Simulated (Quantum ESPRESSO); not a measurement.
```
CELL_PARAMETERS angstrom
      1.86515     1.07684     6.76415
     -1.86515     1.07684     6.76415
      0.00000    -2.15368     6.76415
ATOMIC_POSITIONS crystal
  N  0.50000 0.50000 0.50000
  Cl 0.00000 0.00000 0.00000
  Sr 0.76813 0.76813 0.76813
  Sr 0.23187 0.23187 0.23187
```

The PBEsol cell relaxed from Materials Project entry mp-23033 was given an isotropic strain of -3 % on all lattice vectors, and the atoms were relaxed again.

### Question
What does PBEsol (pw.x of Quantum ESPRESSO, ONCV potentials, no spin-orbit coupling) give for the electronic structure near the Fermi level?

### Answer
The PBEsol gap is direct, 1.53 eV at F. Another valence extremum on the path lies within 0.02 eV, too close to call.
